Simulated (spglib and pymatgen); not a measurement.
Simulated powder pattern, Cu Kα, λ = 1.54184 Å (kinematic, ideal powder, no thermal factors, no anomalous dispersion; the 14 strongest lines at most, above 1 %, up to 2θ = 90°):

```csv
2θ (°),I/Imax (%)
27.69,24
27.72,40
29.27,23
29.80,43
29.87,31
30.29,41
31.39,100
32.33,51
33.24,54
33.63,26
33.98,21
35.70,23
36.13,21
41.18,28
```

### Question
Which structure gives this pattern?
A) V3Ga2N, P4₁32 (No. 213), a = b = c = 6.6108 Å, α = β = γ = 90.00°
B) LaGaO3, Pm-3m (No. 221), a = b = c = 3.9135 Å, α = β = γ = 90.00°
C) La2GaN3, C2/c (No. 15), a = 5.7106 Å, b = 10.9335 Å, c = 11.9882 Å, α = γ = 90.00°, β = 93.54°
D) La4S3N2, Pnnm (No. 58), a = 6.7065 Å, b = 15.6535 Å, c = 4.0853 Å, α = β = γ = 90.00°

### Answer
C, La2GaN3, C2/c (No. 15), a = 5.7106 Å, b = 10.9335 Å, c = 11.9882 Å, α = γ = 90.00°, β = 93.54°

Other candidates: La4S3N2, DFT-relaxed, Materials Project mp-556958; V3Ga2N, DFT-relaxed, Materials Project mp-1190661; LaGaO3, DFT-relaxed, Materials Project mp-1097026.

Coordinates from mp-568036 of the Materials Project (computed, not measured). (spglib and pymatgen; tolerance 0.01 Å.)
